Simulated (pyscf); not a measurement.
Elementary routes open to H₃Si–O–SnH₃ + methanol (H₃C–OH) in the gas phase (singlet surface):
A. H₃C–O–SiH₃ + HO–SnH₃ (O–Si, H–O broken; O–Si, H–O formed)
B. silanol (HO–SiH₃) + H₃C–O–SnH₃ (O–Sn, H–O broken; H–O, O–Sn formed)

PySCF, gas phase, ωB97X-D3(BJ)/def2-SVP geometries.

Question: Rank the routes by free-energy barrier at 900 K, lowest first, for ωB97M-D3(BJ)/def2-TZVP energies (ideal gas, 1 atm, RRHO with modes under 100 cm⁻¹ raised to 100, one conformer, R ln 2 for chiral ones without a mode under 150 cm⁻¹).

Answer: B (43.0 kcal/mol), A (56.3 kcal/mol)

Route B is the fastest of these, ahead of the next by 13.3 kcal/mol. The most stable products are those of A (ΔG = +2.3 kcal/mol), whose barrier is 13.3 kcal/mol higher: the kinetic and the thermodynamic product differ. At 298 K B is still the fastest. A: On the reactant side the descent ends in a complex, 5.6 kcal/mol under the separated species and 25.8 kcal/mol under the saddle at ωB97X-D3(BJ)/def2-TZVP. On the product side the descent ends in a complex (not fully relaxed), 4.8 kcal/mol under the separated species and 20.1 kcal/mol under the saddle at ωB97X-D3(BJ)/def2-TZVP. B: On the reactant side the descent ends in a bound adduct (not fully relaxed), 8.5 kcal/mol under the separated species and 16.5 kcal/mol under the saddle at ωB97X-D3(BJ)/def2-TZVP. On the product side the descent ends in a bound adduct, 9.4 kcal/mol under the separated species and 11.7 kcal/mol under the saddle at ωB97X-D3(BJ)/def2-TZVP. Only these routes are compared; each barrier is that of the saddle found, and lower ones may exist. Elements past Kr carry the def2 core potentials, without spin-orbit coupling.
